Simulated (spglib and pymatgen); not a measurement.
# B2O3 structure problem

Data:

```
CELL_PARAMETERS angstrom
      3.90865    -2.30923     0.00000
      3.90865     2.30923     0.00000
      0.00000     0.00000     4.13343
ATOMIC_POSITIONS crystal
  B  0.00556 0.32444 0.56779
  B  0.99444 0.67556 0.06779
  B  0.67556 0.99444 0.56779
  B  0.32444 0.00556 0.06779
  O  0.75488 0.24512 0.50019
  O  0.24512 0.75488 0.00019
  O  0.92112 0.66052 0.41841
  O  0.07888 0.33948 0.91841
  O  0.33948 0.07888 0.41841
  O  0.66052 0.92112 0.91841
```

Q: Determine the space group and list the independent atoms.

A: Orthorhombic, point group mm2, Pearson symbol oS20; the primitive cell holds 10 atoms. Sites, in one of the equivalent choices of origin:

Space group Cmc2₁ (No. 36); a = 7.817 Å, b = 4.618 Å, c = 4.133 Å, α = 90.00°, β = 90.00°, γ = 90.00°

```json
[
 {"atom": "B", "site": "8b", "symmetry": "1", "x": "0.3350", "y": "0.3406", "z": "0.4322"},
 {"atom": "O", "site": "4a", "symmetry": "m..", "x": "0.0000", "y": "0.2451", "z": "0.9998"},
 {"atom": "O", "site": "8b", "symmetry": "1", "x": "0.2908", "y": "0.3697", "z": "0.0816"}
]
```

Coordinates from mp-717 of the Materials Project (computed, not measured). Analysis: spglib and pymatgen, 0.01 Å.
